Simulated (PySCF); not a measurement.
Gas-phase reaction: Ga₂F₆ + 2 H = 2 GaH + 3 F₂

Method: PySCF energies plus ideal-gas RRHO corrections (1 bar). † marks an energy on the PBE0/def2-TZVP geometry and frequencies; other levels use their own. MP2 and CCSD(T) freeze the core. 6-31G* has spherical d functions here. Open shells (unrestricted): H (multiplicity 2); the rest are closed-shell singlets. B3LYP is the form with VWN-RPA correlation. Ga: all electrons, no relativistic terms. Ga₂F₆, GaH: computed as isolated molecules; such fragments, hydroxides, amides, oligomers or adducts are transient or little studied in the gas. MP2 isn't extrapolated to the basis-set limit; its ΔH°(298 K) is 2166.0 kJ in def2-SVP and 2137.1 kJ in def2-TZVPP. CCSD(T) isn't extrapolated to the basis-set limit. The harmonic model lacks anharmonicity and excited electronic states, which grow with temperature; levels with a mode under 35 cm⁻¹ are left out. Soft modes under 120 cm⁻¹ make the harmonic entropy rough for Ga₂F₆.

ΔH° and ΔS° at 298 K: B3LYP/6-31G* 1821 kJ, 351 J/K; B3LYP/def2-TZVP† 1836 kJ, 348 J/K; BLYP/def2-TZVP† 1729 kJ, 348 J/K; CCSD(T)/def2-SVP† 1991 kJ, 348 J/K; HF/6-31G* 2140 kJ, 357 J/K; MP2/def2-TZVPP† 2137 kJ, 348 J/K.

Q: With the heat capacities included, give log10 K (1 bar) at 500, 1200, 1600, 2000, 2500 K from B3LYP/6-31G*, B3LYP/def2-TZVP†, BLYP/def2-TZVP†, CCSD(T)/def2-SVP†, HF/6-31G*, MP2/def2-TZVPP†.

A: 
| T (K) | B3LYP/6-31G* | B3LYP/def2-TZVP† | BLYP/def2-TZVP† | CCSD(T)/def2-SVP† | HF/6-31G* | MP2/def2-TZVPP† |
|---|---|---|---|---|---|---|
| 500 | -172.2 | -173.9 | -162.8 | -190.1 | -205.1 | -205.4 |
| 1200 | -62.4 | -63.3 | -58.6 | -70.0 | -76.0 | -76.4 |
| 1600 | -43.1 | -43.8 | -40.3 | -48.9 | -53.2 | -53.7 |
| 2000 | -31.7 | -32.2 | -29.5 | -36.3 | -39.7 | -40.1 |
| 2500 | -22.6 | -23.1 | -20.9 | -26.3 | -28.9 | -29.4 |
